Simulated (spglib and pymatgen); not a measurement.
```yaml
crystal:
  lattice:
    - [6.89972, 0.00000, 0.00000]
    - [0.00000, 4.39509, 0.00000]
    - [0.00000, 0.00000, 7.71028]
  atoms:
    - { symbol: Dy, position: [0.47151, 0.25000, 0.31872] }
    - { symbol: Dy, position: [0.52849, 0.75000, 0.68128] }
    - { symbol: Dy, position: [0.02849, 0.75000, 0.81872] }
    - { symbol: Dy, position: [0.97151, 0.25000, 0.18128] }
    - { symbol: Al, position: [0.85673, 0.25000, 0.56433] }
    - { symbol: Al, position: [0.14327, 0.75000, 0.43567] }
    - { symbol: Al, position: [0.64327, 0.75000, 0.06433] }
    - { symbol: Al, position: [0.35673, 0.25000, 0.93567] }
    - { symbol: Pt, position: [0.72716, 0.25000, 0.88355] }
    - { symbol: Pt, position: [0.27284, 0.75000, 0.11645] }
    - { symbol: Pt, position: [0.77284, 0.75000, 0.38355] }
    - { symbol: Pt, position: [0.22716, 0.25000, 0.61645] }
```

Compute the reciprocal basis b1, b2, b3 (a_i·b_j = 2π δ_ij).

rows in 1/Å:
```
0.9106  0.0000  0.0000
0.0000  1.4296  0.0000
0.0000  0.0000  0.8149
```

Zone volume 1.061 Å⁻³.

How many irreducible k-points remain of a Γ-centred 4×5×3 mesh, with time reversal?

18 of 60.

Structure: Materials Project mp-1103319, relaxed with DFT. Analysis: spglib and pymatgen, 0.01 Å.
